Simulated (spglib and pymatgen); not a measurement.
# K$_{3}$SbS$_{3}$ in P2₁3

Space group P2₁3 (No. 198); a = 9.4924 Å, b = 9.4924 Å, c = 9.4924 Å, α = 90.00°, β = 90.00°, γ = 90.00°

| atom | site | symmetry | x | y | z |
|---|---|---|---|---|---|
| K | 4a | .3. | 0.0601 | 0.0601 | 0.0601 |
| K | 4a | .3. | 0.5650 | 0.5650 | 0.5650 |
| K | 4a | .3. | 0.8229 | 0.8229 | 0.8229 |
| Sb | 4a | .3. | 0.2788 | 0.2788 | 0.2788 |
| S | 12b | 1 | 0.0329 | 0.2540 | 0.3489 |

In the conventional cell, repeated periodically, the K atom at (0.8229, 0.8229, 0.8229) of the first cell is removed; no atom relaxes.

Problem. What space group results, and how do the sites split?

Solution. Trigonal, point group 3 (order 3, from 12), Pearson symbol hR27. Sites in one of the equivalent settings:

Space group R3, hexagonal axes (No. 146); a = b = 13.4243 Å, c = 16.4413 Å, α = β = 90.00°, γ = 120.00°

```
atom  site  symmetry       x       y       z
----  ----  --------  ------  ------  ------
K       9b         1  0.2468  0.3734  0.3133
K       3a        3.  0.0000  0.0000  0.0601
K       9b         1  0.2900  0.2100  0.1450
K       3a        3.  0.0000  0.0000  0.5650
K       9b         1  0.1181  0.3819  0.0590
Sb      9b         1  0.4808  0.0192  0.2404
Sb      3a        3.  0.0000  0.0000  0.2788
S       9b         1  0.4633  0.3236  0.2907
S       9b         1  0.0421  0.1790  0.2120
S       9b         1  0.1027  0.6104  0.1433
S       9b         1  0.4464  0.1717  0.0207
```

Structure: Materials Project mp-1194266, relaxed with DFT. Analysis: spglib and pymatgen, 0.01 Å.
